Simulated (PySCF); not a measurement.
Gas-phase reaction: GaH₃.NH₃ + 4 GaH + 4 N → 5 GaNH₂

Computed with PySCF and rigid-rotor harmonic-oscillator thermochemistry at 1 bar. † marks an energy on the PBE0/def2-TZVP geometry and frequencies; other levels use their own. MP2 freezes the core. 6-31G* has spherical d functions here. Open shells (unrestricted): N (multiplicity 4); the rest are closed-shell singlets. B3LYP is the form with VWN-RPA correlation. Ga: all electrons, no relativistic terms. Adducts (GaH₃.NH₃) have no counterpoise correction, and HF, PBE, BLYP, B3LYP and PBE0 lack dispersion. GaH₃.NH₃, GaH, GaNH₂: computed as isolated molecules; such fragments, hydroxides, amides, oligomers or adducts are transient or little studied in the gas. MP2 isn't extrapolated to the basis-set limit; its ΔH°(298 K) is -2088.0 kJ in def2-SVP and -2291.8 kJ in def2-TZVPP. The harmonic model lacks anharmonicity and excited electronic states, which grow with temperature; levels with a mode under 35 cm⁻¹ are left out. Soft modes under 120 cm⁻¹ make the harmonic entropy rough for GaH₃.NH₃.

ΔH° and ΔS° at 298 K: B3LYP/def2-TZVP† -2282 kJ, -439 J/K; BLYP/def2-TZVP† -2359 kJ, -439 J/K; HF/6-31G* -1017 kJ, -448 J/K; HF/def2-TZVP† -1159 kJ, -439 J/K; MP2/def2-SVP† -2088 kJ, -439 J/K; MP2/def2-TZVPP† -2292 kJ, -439 J/K.

With the heat capacities included, give log10 K (1 bar) at 500, 1000, 1800, 2000, 2500 K from B3LYP/def2-TZVP†, BLYP/def2-TZVP†, HF/6-31G*, HF/def2-TZVP†, MP2/def2-SVP†, MP2/def2-TZVPP†.


```json
[
 {"T (K)": "500", "B3LYP/def2-TZVP†": "215.3", "BLYP/def2-TZVP†": "223.4", "HF/6-31G*": "82.6", "HF/def2-TZVP†": "98.0", "MP2/def2-SVP†": "195.0", "MP2/def2-TZVPP†": "216.3"},
 {"T (K)": "1000", "B3LYP/def2-TZVP†": "95.5", "BLYP/def2-TZVP†": "99.6", "HF/6-31G*": "28.9", "HF/def2-TZVP†": "36.8", "MP2/def2-SVP†": "85.4", "MP2/def2-TZVPP†": "96.0"},
 {"T (K)": "1800", "B3LYP/def2-TZVP†": "41.8", "BLYP/def2-TZVP†": "44.1", "HF/6-31G*": "4.5", "HF/def2-TZVP†": "9.2", "MP2/def2-SVP†": "36.2", "MP2/def2-TZVPP†": "42.1"},
 {"T (K)": "2000", "B3LYP/def2-TZVP†": "35.1", "BLYP/def2-TZVP†": "37.1", "HF/6-31G*": "1.4", "HF/def2-TZVP†": "5.7", "MP2/def2-SVP†": "30.0", "MP2/def2-TZVPP†": "35.3"},
 {"T (K)": "2500", "B3LYP/def2-TZVP†": "22.9", "BLYP/def2-TZVP†": "24.5", "HF/6-31G*": "-4.2", "HF/def2-TZVP†": "-0.6", "MP2/def2-SVP†": "18.8", "MP2/def2-TZVPP†": "23.1"}
]
```
